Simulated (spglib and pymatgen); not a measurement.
```yaml
crystal:
  lattice:
    - [-2.09781, 2.15680, 12.97307]
    - [2.09781, -2.15680, 12.97307]
    - [2.09781, 2.15680, -12.97307]
  atoms:
    - { symbol: Yb, position: [0.64909, 0.14909, 0.50000] }
    - { symbol: Yb, position: [0.35091, 0.85091, 0.50000] }
    - { symbol: Yb, position: [0.00000, 0.00000, 0.00000] }
    - { symbol: Ga, position: [0.74984, 0.74984, 0.00000] }
    - { symbol: Ga, position: [0.25016, 0.25016, 0.00000] }
    - { symbol: Ga, position: [0.90512, 0.40512, 0.50000] }
    - { symbol: Ga, position: [0.09488, 0.59488, 0.50000] }
    - { symbol: Ga, position: [0.80918, 0.30918, 0.50000] }
    - { symbol: Ga, position: [0.19082, 0.69082, 0.50000] }
    - { symbol: Ga, position: [0.54856, 0.54856, 0.00000] }
    - { symbol: Ga, position: [0.45144, 0.45144, 0.00000] }
```

Question: Give the reciprocal lattice vectors (with 2π) and the volume of the Brillouin zone.

Answer: rows in 1/Å:
```
0.0000  1.4566  0.2422
1.4976  0.0000  0.2422
1.4976  1.4566  0.0000
```

Zone volume 1.056 Å⁻³.

Question: Reduce the Γ-centred 14×14×14 Monkhorst–Pack mesh by symmetry and time reversal: how many points are left?

Answer: 428 of 2744.

Coordinates from mp-1101830 of the Materials Project (computed, not measured). Worked out with spglib and pymatgen to 0.01 Å.
